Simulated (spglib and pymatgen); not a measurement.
**BaLu$_{2}$O$_{4}$ in Pnma**

Space group Pnma (No. 62); a = 10.276 Å, b = 3.364 Å, c = 11.862 Å, α = 90.00°, β = 90.00°, γ = 90.00°

```tsv
atom	site	symmetry	x	y	z
Ba	4c	.m.	0.2532	0.2500	0.1502
Lu	4c	.m.	0.0774	0.7500	0.3925
Lu	4c	.m.	0.4278	0.2500	0.3900
O	4c	.m.	0.0189	0.2500	0.2827
O	4c	.m.	0.0677	0.7500	0.0734
O	4c	.m.	0.1116	0.2500	0.5165
O	4c	.m.	0.2095	0.2500	0.8484
```

**Question.** Generate every atomic position in the conventional cell.

**Answer.** 28 atoms, in fractional coordinates:

| atom | x | y | z |
|---|---|---|---|
| Ba | 0.2468 | 0.7500 | 0.6502 |
| Ba | 0.2532 | 0.2500 | 0.1502 |
| Ba | 0.7468 | 0.7500 | 0.8498 |
| Ba | 0.7532 | 0.2500 | 0.3498 |
| Lu | 0.0774 | 0.7500 | 0.3925 |
| Lu | 0.4226 | 0.2500 | 0.8925 |
| Lu | 0.5774 | 0.7500 | 0.1075 |
| Lu | 0.9226 | 0.2500 | 0.6075 |
| Lu | 0.0722 | 0.7500 | 0.8900 |
| Lu | 0.4278 | 0.2500 | 0.3900 |
| Lu | 0.5722 | 0.7500 | 0.6100 |
| Lu | 0.9278 | 0.2500 | 0.1100 |
| O | 0.0189 | 0.2500 | 0.2827 |
| O | 0.4811 | 0.7500 | 0.7827 |
| O | 0.5189 | 0.2500 | 0.2173 |
| O | 0.9811 | 0.7500 | 0.7173 |
| O | 0.0677 | 0.7500 | 0.0734 |
| O | 0.4323 | 0.2500 | 0.5734 |
| O | 0.5677 | 0.7500 | 0.4266 |
| O | 0.9323 | 0.2500 | 0.9266 |
| O | 0.1116 | 0.2500 | 0.5165 |
| O | 0.3884 | 0.7500 | 0.0165 |
| O | 0.6116 | 0.2500 | 0.9835 |
| O | 0.8884 | 0.7500 | 0.4835 |
| O | 0.2095 | 0.2500 | 0.8484 |
| O | 0.2905 | 0.7500 | 0.3484 |
| O | 0.7095 | 0.2500 | 0.6516 |
| O | 0.7905 | 0.7500 | 0.1516 |

Coordinates from mp-752442 of the Materials Project (computed, not measured). Worked out with spglib and pymatgen to 0.01 Å.
